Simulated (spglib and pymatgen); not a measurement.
Input:

```yaml
crystal:
  lattice:
    - [3.12826, -5.41446, 0.00000]
    - [3.12826, 5.41446, 0.00000]
    - [-2.01433, 0.00000, 6.87405]
  atoms:
    - { symbol: Cr, position: [0.66710, 0.33290, 0.00000] }
    - { symbol: Cu, position: [0.32963, 0.67037, 0.00000] }
    - { symbol: P, position: [0.05256, 0.05158, 0.16138] }
    - { symbol: P, position: [0.94842, 0.94744, 0.83862] }
    - { symbol: Se, position: [0.43089, 0.09225, 0.23831] }
    - { symbol: Se, position: [0.90775, 0.56911, 0.76169] }
    - { symbol: Se, position: [0.06113, 0.41383, 0.23856] }
    - { symbol: Se, position: [0.58617, 0.93887, 0.76144] }
    - { symbol: Se, position: [0.73853, 0.72219, 0.23807] }
    - { symbol: Se, position: [0.27781, 0.26147, 0.76193] }
```

Problem. Reduce this cell to its standard setting and name the space group.

Solution. Monoclinic, point group 2, Pearson symbol mS20; the primitive cell holds 10 atoms. Sites, in one of the equivalent choices of origin:

Space group C2 (No. 5); a = 6.257 Å, b = 10.829 Å, c = 7.163 Å, α = γ = 90.00°, β = 106.33°

```csv
atom,site,symmetry,x,y,z
Cr,2a,2,0.0000,0.3329,0.0000
Cu,2a,2,0.0000,0.6704,0.0000
P,4c,1,0.0521,0.9995,0.1614
Se,4c,1,0.2384,0.3307,0.7617
Se,4c,1,0.2375,0.1764,0.2386
Se,4c,1,0.2304,0.4918,0.2381
```

The structure is the DFT-relaxed one (GGA, GGA+U or r2SCAN) of Materials Project entry mp-1226296. By spglib and pymatgen, symprec 0.01 Å.
